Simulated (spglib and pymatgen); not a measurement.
**LuPO4: one structure**

Space group I4₁/a, origin choice 1 (No. 88); a = 4.7795 Å, b = 4.7795 Å, c = 11.0481 Å, α = 90.00°, β = 90.00°, γ = 90.00°

```csv
atom,site,symmetry,x,y,z
Lu,4a,-4..,0.0000,0.0000,0.0000
P,4b,-4..,0.0000,0.0000,0.5000
O,16f,1,0.2556,0.3679,0.0744
```

**Question.** Compute the powder pattern for Mo Kα radiation (λ = 0.71073 Å).

**Answer.** Simulated powder pattern, Mo Kα, λ = 0.71073 Å (kinematic, ideal powder, no thermal factors, no anomalous dispersion; the 30 strongest lines at most, above 1 %, up to 2θ = 45°):

```json
[
 {"2θ (°)": "9.29", "d (Å)": "4.387", "I/Imax (%)": "51", "hkl": "(101)"},
 {"2θ (°)": "13.99", "d (Å)": "2.917", "I/Imax (%)": "17", "hkl": "(103)"},
 {"2θ (°)": "14.16", "d (Å)": "2.883", "I/Imax (%)": "100", "hkl": "(112)"},
 {"2θ (°)": "14.78", "d (Å)": "2.762", "I/Imax (%)": "18", "hkl": "(004)"},
 {"2θ (°)": "17.10", "d (Å)": "2.390", "I/Imax (%)": "21", "hkl": "(200)"},
 {"2θ (°)": "19.50", "d (Å)": "2.099", "I/Imax (%)": "27", "hkl": "(121)+(211)"},
 {"2θ (°)": "20.41", "d (Å)": "2.006", "I/Imax (%)": "14", "hkl": "(105)"},
 {"2θ (°)": "22.17", "d (Å)": "1.849", "I/Imax (%)": "22", "hkl": "(213)+(123)"},
 {"2θ (°)": "22.68", "d (Å)": "1.807", "I/Imax (%)": "31", "hkl": "(204)"},
 {"2θ (°)": "24.28", "d (Å)": "1.690", "I/Imax (%)": "12", "hkl": "(220)"},
 {"2θ (°)": "25.39", "d (Å)": "1.617", "I/Imax (%)": "21", "hkl": "(116)"},
 {"2θ (°)": "26.05", "d (Å)": "1.577", "I/Imax (%)": "6.0", "hkl": "(301)"},
 {"2θ (°)": "26.75", "d (Å)": "1.536", "I/Imax (%)": "6.5", "hkl": "(125)+(215)"},
 {"2θ (°)": "27.43", "d (Å)": "1.499", "I/Imax (%)": "5.6", "hkl": "(107)"},
 {"2θ (°)": "28.13", "d (Å)": "1.462", "I/Imax (%)": "5.3", "hkl": "(303)"},
 {"2θ (°)": "28.22", "d (Å)": "1.458", "I/Imax (%)": "31", "hkl": "(312)+(132)"},
 {"2θ (°)": "28.55", "d (Å)": "1.441", "I/Imax (%)": "15", "hkl": "(224)"},
 {"2θ (°)": "31.33", "d (Å)": "1.316", "I/Imax (%)": "5.4", "hkl": "(231)+(321)"},
 {"2θ (°)": "32.51", "d (Å)": "1.270", "I/Imax (%)": "4.1", "hkl": "(217)+(127)"},
 {"2θ (°)": "34.58", "d (Å)": "1.196", "I/Imax (%)": "9.8", "hkl": "(208)"},
 {"2θ (°)": "34.60", "d (Å)": "1.195", "I/Imax (%)": "4.1", "hkl": "(400)"},
 {"2θ (°)": "35.42", "d (Å)": "1.168", "I/Imax (%)": "16", "hkl": "(136)+(316)"},
 {"2θ (°)": "36.43", "d (Å)": "1.137", "I/Imax (%)": "4.9", "hkl": "(325)+(235)"},
 {"2θ (°)": "37.56", "d (Å)": "1.104", "I/Imax (%)": "6.4", "hkl": "(332)"},
 {"2θ (°)": "37.82", "d (Å)": "1.097", "I/Imax (%)": "6.1", "hkl": "(404)"},
 {"2θ (°)": "38.82", "d (Å)": "1.069", "I/Imax (%)": "5.4", "hkl": "(228)"},
 {"2θ (°)": "38.84", "d (Å)": "1.069", "I/Imax (%)": "6.6", "hkl": "(420)+(240)"},
 {"2θ (°)": "39.56", "d (Å)": "1.050", "I/Imax (%)": "5.3", "hkl": "(1 1 10)"},
 {"2θ (°)": "41.78", "d (Å)": "0.997", "I/Imax (%)": "8.3", "hkl": "(244)+(424)"},
 {"2θ (°)": "43.41", "d (Å)": "0.961", "I/Imax (%)": "3.7", "hkl": "(336)"}
]
```

The structure is the DFT-relaxed one (GGA, GGA+U or r2SCAN) of Materials Project entry mp-555586. (spglib and pymatgen; tolerance 0.01 Å.)
